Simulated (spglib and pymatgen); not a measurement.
Fe(PO₃)₂ in C2/c

Space group C2/c (No. 15); a = 11.975 Å, b = 8.284 Å, c = 9.986 Å, α = γ = 90.00°, β = 119.12°

```
atom  site  symmetry       x       y       z
----  ----  --------  ------  ------  ------
Fe      4e         2  0.0000  0.0520  0.7500
Fe      4c        -1  0.2500  0.2500  0.0000
P       8f         1  0.3056  0.0054  0.3019
P       8f         1  0.0099  0.2621  0.4774
O       8f         1  0.2732  0.0787  0.1531
O       8f         1  0.2981  0.4204  0.1831
O       8f         1  0.0379  0.1204  0.4110
O       8f         1  0.4535  0.2611  0.0819
O       8f         1  0.0798  0.3828  0.1572
O       8f         1  0.1378  0.6353  0.0637
```

Problem. Decompose the zone-centre vibrations into irreducible representations and say which are IR or Raman active.

Solution. Point group 2/m, 36 atoms in the primitive cell, 108 modes. Γ = 25Ag + 26Bg + 28Au + 29Bu. Acoustic: Au + 2Bu. IR active: 27Au + 27Bu. Raman active: 25Ag + 26Bg. Silent: none. (Labels as in phonopy's character tables, standard setting.)

Problem. Which tensor components does the point group allow?

Solution. 
```
Quantity                                                                                                    Result
------------------------  ----------------------------------------------------------------------------------------
Point group                                                                                                    2/m
Centre of inversion                                                                                            yes
Chiral (Sohncke) group                                                                                          no
Spontaneous polarisation                                                                                 forbidden
Dielectric tensor                                                       4 independent; non-zero ε11, ε22, ε33, ε13
Piezoelectric tensor                                                                                      all zero
Elastic tensor            13 independent; non-zero C11, C12, C13, C15, C22, C23, C25, C33, C35, C44, C46, C55, C66
```

(Cartesian frame: b along y, a along x; Voigt indices.)

Coordinates from mp-649683 of the Materials Project (computed, not measured). By spglib and pymatgen, symprec 0.01 Å.
